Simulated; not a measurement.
Band structure of Li3Au (P1, 4 atoms in the cell).

```
CELL_PARAMETERS angstrom
     -2.02605     2.02605     3.80107
      2.02605    -2.02605     3.80107
      2.02605     2.02605    -3.80107
ATOMIC_POSITIONS crystal
  Li 0.74565 0.25446 0.48761
  Li 0.25162 0.74333 0.51199
  Li 0.51140 0.48653 0.99109
  Au 0.99133 0.01568 0.00931
```

Method of the run: PBEsol, PAW files made with PBE (plane waves).

Settings: kpoints.mp_grid.grid = 7 7 8; hamiltonian.xc = pbesol; hamiltonian.pseudopotentials = {kind: paw} (an earlier, softer set of the program's PAW files); scf.occupations.method = gaussian; scf.occupations.width = 0.1 eV; kpoints.band_path.npoints = 8.

The starting cell comes from a database of computed structures (which also holds hypothetical and non-ambient phases and stackings), without a prior relaxation at this level. Its atoms were displaced at random from the sites of space group no. 139. Spin-orbit coupling is off.

Levels in eV from the Fermi level, bands 11 to 17:
```
point     11     12     13     14     15     16    17
-----  -----  -----  -----  -----  -----  -----  ----
Γ      -4.26  -4.22  -3.95   2.42   4.07   4.12  4.96
X      -4.02  -3.69  -2.54  -0.83  -0.26  -0.19  3.32
Y      -4.04  -3.91  -3.23  -0.55  -0.37   0.00  4.70
S      -4.15  -4.06  -3.52  -1.02  -0.95   2.95  6.38
Z      -3.97  -3.91  -3.71  -2.16   1.36   1.38  5.22
S1     -4.15  -4.06  -3.52  -1.02  -0.95   2.95  6.38
N      -4.07  -4.00  -3.33  -1.97   1.93   2.80  4.31
P      -4.23  -3.69  -2.62  -0.57  -0.52   0.14  3.34
Y1     -4.05  -3.91  -3.23  -0.54  -0.37   0.02  4.68
```

Bands cross the Fermi level along this path, so the cell is metallic at this level.

Keys are those of the program.
